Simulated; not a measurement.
Consider FeSb2, space group Pnnm.

```xyz
6
Lattice="5.8230 0.0000 0.0000 0.0000 6.5230 0.0000 0.0000 0.0000 3.1940" Properties=species:S:1:pos:R:3 pbc="T T T"
Fe    0.0000    0.0000    0.0000
Fe    2.9115    3.2615    1.5970
Sb    1.0959    4.1989    0.0000
Sb    4.7271    2.3241    0.0000
Sb    4.0074    5.5856    1.5970
Sb    1.8156    0.9374    1.5970
```

Level of theory: r²SCAN; plane-wave spin-polarised DFT, collinear, default PAW files, exchange couplings from one run's states. Settings: cutoff 500 eV, 6×6×10 k-mesh, Fermi-Dirac occupations, smearing width 0.1 eV, r2SCAN, search for lower states off, 6×6×10 mesh for the sums, bands up to c92, rigid moments, PAW set soft 2, starting moments 1.9 -1.9 0 0 0 0 μB. Functional: r²SCAN. Couplings at rigid moments, which can miss size and sign. The cell is a database entry; whether it is the phase that this substance takes at low temperature was not checked, so the results belong to this structure alone. The program's own search for lower states was off in the run that this rests on.

In doubt: couplings from runs with rigid moments are approximate, which bears on exchange couplings and what follows from them.

Give the J_ij at this level of theory.

The strongest coupling is positive, which favours parallel moments, and the two atoms that it joins are parallel in this run. The largest J_ij, 19.4 meV, joins Fe and Fe at 3.19 Å; values above a tenth of it reach out to 6.39 Å.

Table of the J_ij, nearest shells first. Convention: E = -sum over ordered pairs i != j of J_ij e_i.e_j, unit vectors, each pair twice; J > 0 favours parallel moments.

```
from  to  distance (Å)  count  J_ij (meV)
 Fe1  Fe          3.19      2        19.4
 Fe1  Fe          4.65      8       -5.02
 Fe2  Fe          5.82      2      -0.431
 Fe2  Fe          6.39      2       -3.59
 Fe1  Fe          6.49      8       -1.48
 Fe1  Fe          6.52      2       -1.86
 Fe2  Fe          6.64      4      -0.258
 Fe2  Fe          7.26      4      -0.285
 Fe2  Fe          8.64      4     0.00774
 Fe1  Fe          8.64      4     0.00776
 Fe2  Fe          8.74      2      -0.355
 Fe2  Fe          8.74      2      -0.130
 Fe1  Fe          9.10      8      0.0652
 Fe1  Fe          9.13      4      0.0109
 Fe1  Fe          9.31      4     0.00102
 Fe1  Fe          9.31      4      0.0900
 Fe1  Fe          9.46      8      0.0706
 Fe2  Fe          9.58      2       0.391
 Fe1  Fe         10.33      8      -0.194
 Fe1  Fe         10.48      8      -0.254
 Fe1  Fe         10.83      4     -0.0444
 Fe1  Fe         10.83      4       0.171
 Fe1  Fe         11.21      4      0.0454
 Fe1  Fe         11.28      8    -0.00774
 Fe2  Fe         11.59      4     -0.0655
```

Wall times in the study that this comes from, which may hold more runs than are used here (r2SCAN, spin-polarised, FeSb2, cutoff 500 eV), all on 4 threads of AMD EPYC 9R45 (Zen 5), shared host:

| run | atoms | k-mesh | runs | wall time |
| --- | --- | --- | --- | --- |
| SCF | 6 | 6×6×10 | 2 | 32 to 51 s each |
| SCF | 12 | 6×6×5 | 1 | 64 s |
| SCF | 12 | 3×6×10 | 1 | 61 s |
| SCF, exchange couplings and bands, from a saved state | 6 | 6×6×10 | 5 | 59 s to 9.3 min each |
| SCF, exchange couplings and bands, from a saved state | 12 | 6×6×5 | 1 | 4.1 min |
| SCF and magnetic anisotropy, from a saved state | 6 | 6×6×10 | 1 | 90 s |
| SCF, exchange couplings and bands, from a saved state | 12 | 3×6×10 | 1 | 4.1 min |
| SCF, exchange couplings and bands, from a saved state (altered settings) | 6 | 2×2×3 | 1 | 51 s |

Each time is that of one step. Some steps read the files of earlier runs, which need not all be listed here.

[Logs and program files are shortened in this print: banners, set-up blocks, solver, clock and traceback lines can be left out without a mark of their own.]

[Logs are printed without paths, hosts, clocks, repeated set-up lines and the standing remarks that a program may print on its own settings, such as how far it seeks lower states.]

[Hosts, paths, dates, database ids (printed as entryN), source tags and the programs' standing remarks are cut or masked in the printed files.]

[Where a cell is said to come from a database of computed structures, the database is the Materials Project.]
